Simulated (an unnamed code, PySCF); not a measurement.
A series of proton affinity values:

A. CC(C)=O + H+ -> CC(C)=[OH+]
B. CC[O][GeH3] + H+ -> CC[OH+][GeH3]
C. CCC=O + H+ -> CCC=[OH+]
D. OO (H2O2) + H+ → O[OH2+]

Quantity: proton affinity (enthalpy at 298 K, with B3LYP-D3(BJ) rigid-rotor harmonic-oscillator terms from PySCF), kJ/mol. Each molecule is optimised on its own at B3LYP-D3(BJ)/def2-TZVP (unnamed code), one conformer each, not searched for the lowest. Cores are frozen in the correlated levels unless marked. No spin-orbit coupling. The frozen core is the preceding noble-gas configuration, with the filled d and f shells of earlier blocks. No relativistic terms. CBS(X,Y): correlation extrapolated as X^-3; Hartree-Fock from the larger set. The bracket is a focal-point correction in the basis named. Positive means that the reaction releases energy.

**Question.** Rank them by proton affinity at RI-MP2/CBS(cc-pVTZ,cc-pVQZ)+[CCSD(T)-MP2]/cc-pVTZ (unnamed code), lowest first.

**Answer.** D (668.5 kJ/mol), C (787.9 kJ/mol), A (815.5 kJ/mol), B (846.4 kJ/mol)
